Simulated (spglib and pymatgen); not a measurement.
# CsCr5Se8 structure problem

```
CsCr5Se8
1.0
    9.52135    -1.84674     0.00000
    9.52135     1.84674     0.00000
   -2.34111     0.00000     8.92945
Cs Cr Se
1 5 8
Direct
  0.50000   0.50000   0.50000
  0.00000   0.00000   0.00000
  0.65977   0.65977   0.98172
  0.34023   0.34023   0.01828
  0.29524   0.29524   0.66545
  0.70476   0.70476   0.33455
  0.57563   0.57563   0.15209
  0.42437   0.42437   0.84791
  0.91184   0.91184   0.16506
  0.08816   0.08816   0.83494
  0.82801   0.82801   0.51132
  0.17199   0.17199   0.48868
  0.23912   0.23912   0.15803
  0.76088   0.76088   0.84197
```

Give the reciprocal lattice vectors (with 2π) and the volume of the Brillouin zone.

rows in 1/Å:
```
 0.3300  -1.7012   0.0865
 0.3300   1.7012   0.0865
 0.0000   0.0000   0.7036
```

Zone volume 0.7899 Å⁻³.

How many irreducible k-points remain of a Γ-centred 6×6×3 mesh, with time reversal?

34 of 108.

Coordinates from mp-505149 of the Materials Project (computed, not measured). By spglib and pymatgen, symprec 0.01 Å.
